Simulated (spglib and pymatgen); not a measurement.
```cif
data_As4Eu2Pt4
_chemical_formula_sum 'Eu2 As4 Pt4'
_space_group_name_H-M_alt 'P4/nmm :1'
_space_group_IT_number 129
_space_group_name_Hall 'P 4ab 2ab -1ab'
_cell_length_a 4.50507
_cell_length_b 4.50507
_cell_length_c 9.99556
_cell_angle_alpha 90.000
_cell_angle_beta 90.000
_cell_angle_gamma 90.000
loop_
_space_group_symop_operation_xyz
  'x, y, z'
  '-y+1/2, x+1/2, z'
  '-x, -y, z'
  'y+1/2, -x+1/2, z'
  'x+1/2, -y+1/2, -z'
  '-y, -x, -z'
  '-x+1/2, y+1/2, -z'
  'y, x, -z'
  '-x+1/2, -y+1/2, -z'
  'y, -x, -z'
  'x+1/2, y+1/2, -z'
  '-y, x, -z'
  '-x, y, z'
  'y+1/2, x+1/2, z'
  'x, -y, z'
  '-y+1/2, -x+1/2, z'
loop_
_atom_site_label
_atom_site_type_symbol
_atom_site_symmetry_multiplicity
_atom_site_Wyckoff_symbol
_atom_site_fract_x
_atom_site_fract_y
_atom_site_fract_z
_atom_site_occupancy
Eu1 Eu 2 c 0.00000 0.50000 0.25227 1
As1 As 2 b 0.50000 0.50000 0.50000 1
As2 As 2 c 0.50000 0.00000 0.13154 1
Pt1 Pt 2 a 0.00000 0.00000 0.00000 1
Pt2 Pt 2 c 0.50000 0.00000 0.38082 1
```

Task: Describe the stacking of atomic layers parallel to (110) and the surface mesh of an ideal cut.

Result: Surface mesh 6.371 Å × 9.996 Å, angle 90.0°, area 63.68 Å². The stacking repeats (up to a lateral shift) every 3.186 Å. Layers (atoms within 0.1 Å grouped), per mesh:

| layer | height (Å) | atoms | gap to next (Å) |
|---|---|---|---|
| 1 | 0.00 | As2 Eu2 Pt2 | 1.59 |
| 2 | 1.59 | As2 Pt2 | 1.59 |

Structure: Materials Project mp-1078722, relaxed with DFT. (spglib and pymatgen; tolerance 0.01 Å.)
